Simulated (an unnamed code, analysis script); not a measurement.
# FeGe: E(M) from dE/dM

Runs at fixed total moment give both an energy and the field that holds the moment. Check by hand that one is the integral of the other for FeGe, and predict a withheld energy.

Program: the unnamed code. Level of theory: PBE, PAW set soft_1. Results are calculated unless marked as measured.

The database entry behind the starting cell differs from later determinations by our own check (about 0.2 % short), so it need not match the best structure at ambient conditions.

In doubt: warnings of the run leave room for a lower electronic state (step 2), so energies may not be the lowest and differences between runs may mislead.

## (1) Set-up

The structure is cubic, space group P2_13 (No. 198). Conventional cell: a = 4.689 Å, b = 4.689 Å, c = 4.689 Å, α = 90.00°, β = 90.00°, γ = 90.00°. Nearest to Fe lie 7 Ge at 2.38 to 2.64 Å. Nearest to Ge lie 7 Fe at 2.38 to 2.64 Å. Farther neighbours are not listed.

The cell of this run holds 8 atoms, 4 of them with a starting moment; values «a cell» refer to the cell of the run in question.

## (2) One of the runs

The input, input.yaml:

```yaml
crystal:
  lattice:
    - [4.689, 0.0, 0.0]
    - [0.0, 4.689, 0.0]
    - [0.0, 0.0, 4.689]
  atoms:
    - { symbol: Fe, position: [0.135, 0.135, 0.135], spin: 0.1666 }
    - { symbol: Fe, position: [0.365, 0.865, 0.635], spin: 0.1668 }
    - { symbol: Fe, position: [0.635, 0.365, 0.865], spin: 0.1668 }
    - { symbol: Fe, position: [0.865, 0.635, 0.365], spin: 0.1668 }
    - { symbol: Ge, position: [0.842, 0.842, 0.842] }
    - { symbol: Ge, position: [0.658, 0.158, 0.342] }
    - { symbol: Ge, position: [0.342, 0.658, 0.158] }
    - { symbol: Ge, position: [0.158, 0.342, 0.658] }
magnetization:
  spin_polarized: true
  initial_magnetization: 0.667
  spin_locking: { lock_magnetization: hard }
kpoints:
  mp_grid: { grid: [8, 8, 8] }
hamiltonian:
  xc: pbe
  pseudopotentials: { kind: paw, paw: { folder: soft_1 } }
scf:
  occupations: { method: fermi_dirac, width: 0.05 }
  max_iter: 120
  convergence: { dr2_threshold: 1.0e-08 }
  lower_state_search: "off"
basis:
  ecutwfc: 420.0
```

On the command line:

```console
dft run input.yaml --threads 1 --pin off --max-ram 2560MiB --backend cpu --events-out ev --progress --plain --runs-dir out
```

Numbers of over 12 decimals in the logs are rounded to 6 here.

Log:

```text
Engine: dft, aarch64-unknown-linux-gnu
Pseudopotentials: kind: paw
Pseudopotential: Fe, paw, valence charge 16, recommended cutoff 420 eV (normal), soft_1/Fe.paw
Pseudopotential: Ge, paw, valence charge 14, recommended cutoff 420 eV (normal), soft_1/Ge.paw
Functional definition: PBE
  parameter kappa = 0.804
  parameter beta = 0.066725
  exchange = pbe_x(kappa = kappa, mu = beta*pi^2/3)
[...]
E_nonlocal   = 2034.199162
  E_hartree    = 7078.762816
  E_xc         = -733.825448
  E_vxc        = -835.821358  (∫ρ·V_xc dr)
  E_paw        = -13586.669474  (= ΣΔE_a)
  E_vpaw       = -2477.992780  (= ΣTr[D̂ρ^β])
  E_aug_tail   = -0.004014  (compensation charges beyond the density's cutoff)
  E_ewald      = -15903.329002
  E_smearing   = -0.077624  (= −TS)
  E_closure    = -0.000000  (closes the sum)
  Σ components = -35102.379702   (vs F -35102.379702, Δ=0.00e0)
[key lines of the parts left out:]
SCF converged after 24 iterations
Magnetization: 0.6670 μB (60.3335 up, 59.6665 down)
Free energy (F): -35102.379702 eV
Fermi energy:    16.566175 (↑ 16.547152, ↓ 16.585199) eV
```

Run time: 6.8 min. Hardware: 1 thread of Arm Neoverse V2, shared host; peak memory 1 GiB.

## (3) The table

The runs differ in the fixed total moment M alone. Energies count from a run without spin. The field is B = (E_F↑ − E_F↓)/2μB.

| M (μB a cell) | E (meV a cell) | B (T) |
| --- | --- | --- |
| 0.667 | -6.69 | -329 |
| 1.333 | ? | -702 |
| 2 | -61.69 | -1139 |
| 2.667 | -113.66 | -1538 |
| 3.333 | -178.32 | -1774 |
| 4 | -242.06 | -1183 |
| 4.667 | -241.20 | 851 |
| 5.333 | -186.56 | 1864 |
| 6 | -99.36 | 2783 |

Wanted: E at M = 1.333 μB.

## (4) The relation

Moving δN electrons from the down to the up channel costs (E_F↑ − E_F↓) δN and raises M by 2 μB δN, so dE/dM = (E_F↑ − E_F↓)/2μB = B, and one tesla is 0.05788 meV per μB. Between neighbours the trapezoid rule gives ΔE ≈ ½ (B₁ + B₂) ΔM × 0.05788:

| from M | to M | ΔE by the rule (meV) | ΔE of the runs (meV) |
| --- | --- | --- | --- |
| 0.667 | 1.333 | -19.86 | ? |
| 1.333 | 2 | -35.53 | ? |
| 2 | 2.667 | -51.68 | -51.97 |
| 2.667 | 3.333 | -63.83 | -64.66 |
| 3.333 | 4 | -57.08 | -63.74 |
| 4 | 4.667 | -6.41 | 0.86 |
| 4.667 | 5.333 | 52.32 | 54.64 |
| 5.333 | 6 | 89.70 | 87.20 |

So E(1.333) ≈ -6.69 + ½ × (-329 + -702) × 0.666 × 0.05788 = -26.55 meV.

## (5) Where the field vanishes

B changes sign from negative to positive between 4 and 4.667 μB, a minimum of E. Linear interpolation puts B = 0 at M = 4 + 1183 × 0.667 / 2034 = 4.39 μB.

## (6) Results

| Quantity | Value |
| --- | --- |
| predicted energy | -26.5 meV |
| computed energy | -26.2 meV |
| moment at B = 0, by hand and by a free run | 4.39 and 4.28 μB |

In words: The rule predicts -26.55 meV, and the run gave -26.21 meV; the trapezoid rule takes B as linear between the points. A free run settled at 4.28 μB, against 4.39 μB by hand. Among the visible rows the rule misses from 4 to 4.667 μB: there B bends sharply or the runs change branch. Only parallel starts were used; spin–orbit coupling and spin fluctuations are left out. Energies are free energies at a smearing of 0.05 eV, and with partly filled levels differences shift, at times strongly, as the smearing goes to zero. In doubt: the program's search for lower states was switched off, so a lower magnetic state than those reached may exist.

[Logs and program files are shortened in this print: banners, set-up blocks, solver, clock and traceback lines can be left out without a mark of their own.]

[Logs are printed without paths, hosts, clocks, repeated set-up lines and the standing remarks that a program may print on its own settings, such as how far it seeks lower states.]

[Hosts, paths, dates, database ids (printed as entryN), source tags and the programs' standing remarks are cut or masked in the printed files.]
